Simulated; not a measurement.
System: CsPbCl3 (Pm-3m).

It takes space group Pm-3m (No. 221, cubic). Conventional cell: a = 5.605 Å, b = 5.605 Å, c = 5.605 Å, α = 90.00°, β = 90.00°, γ = 90.00°. Nearest to Cs lie 12 Cl at 3.96 Å. Nearest to Pb lie 6 Cl at 2.80 Å. Cl has 2 Pb at 2.80 Å and 4 Cs at 3.96 Å nearest. Farther neighbours and most contacts between anions are not listed.

```
Cs Pb Cl
1.0
     5.60500    0.00000    0.00000
     0.00000    5.60500    0.00000
     0.00000    0.00000    5.60500
Cs Pb Cl
1 1 3
Direct
  0.00000 0.00000 0.00000
  0.50000 0.50000 0.50000
  0.50000 0.50000 0.00000
  0.00000 0.50000 0.50000
  0.50000 0.00000 0.50000
```

The cell and positions come from the Crystallography Open Database and are kept as given unless a step says otherwise. Spin-orbit coupling is left out unless a run names it. PAW set soft_2, made with PBE.

Gaps computed with an electronic-structure code without a self-energy: LDA 1.73 eV, PBEsol 1.79 eV, PBE 1.93 eV, PBE+SOC 0.70 eV, r2SCAN 2.29 eV, HSE06 2.60 eV, PBE0 3.25 eV and DDH-PBE0 3.27 eV. The mean ε∞ by PBE perturbation theory is 3.94.

Question: What gap should G0W0 on PBE give (4×4×4 mesh, 1047 empty bands, screening to 190 eV, default PAW files)?

About 3.28 eV: on its mesh the run moves the gap from 1.93 eV by +1.35 eV. Among the scalar-relativistic levels given, DDH-PBE0 is nearest (−0.01 eV). One-shot corrections scale roughly with one over ε∞, here 0.25. Spin-orbit coupling is not in that value; its −1.23 eV at the PBE level would bring it to about 2.05 eV. Bands and cutoff are finite, so the gap is not at the basis limit. The miss can reach some tenths of an eV and take either sign; the mesh is an error of its own. Where an edge is built on 6p states of lead, bismuth or thallium, scalar-relativistic gaps usually stand too wide, by a few tenths to over one eV. This is the ideal cubic cell; many perovskites, halides above all, are cubic only on average, and local tilts or off-centring can widen the gap. The many-body steps are scalar-relativistic: spin-orbit coupling is not in them.

Wall times in the study that this comes from, which may hold more runs than are used here (CsPbCl3, 5 atoms, k-mesh 4×4×4), all on 1 × NVIDIA H100 80GB HBM3 (shared by up to 3 runs) with 3 threads of AMD EPYC 7R13 (Zen 3), shared host:

| run | level | cutoff | empty bands | screening cutoff | frequencies | wall time |
| --- | --- | --- | --- | --- | --- | --- |
| SCF and bands | PBE | 420 eV | – | – | – | 5.2 s |
| G0W0 | PBE | 420 eV | 1047 | 190 eV | contour deformation | 39 s |
| SCF and bands | HSE06 | 420 eV | – | – | – | 27 s |
| SCF and bands | r2SCAN | 500 eV | – | – | – | 6.3 s |
| SCF and bands | PBE, spin-orbit | 420 eV | – | – | – | 5 s |
| dielectric response | PBE | 420 eV | – | – | – | 17 s |
| SCF and bands | PBE0 | 420 eV | – | – | – | 22 s |
| SCF and bands | LDA | 420 eV | – | – | – | 7 s |
| SCF and bands | PBEsol | 420 eV | – | – | – | 6.2 s |
| SCF and bands | dielectric-dependent PBE0 | 420 eV | – | – | – | 1.8 min |

[Paths, hosts, dates, memory and timing lines, banners, echoed tables and standing remarks are left out of the program output.]

[Logs are printed without paths, hosts, clocks, repeated set-up lines and the standing remarks that a program may print on its own settings, such as how far it seeks lower states.]

[Runs of the session that timed out or met a known fault of the program may be left out.]

[Cells called generated may have been cut or substituted from an entry of the Crystallography Open Database or the Materials Project.]

[Hosts, paths, dates, database ids (printed as entryN), source tags and the programs' standing remarks are cut or masked in the printed files.]
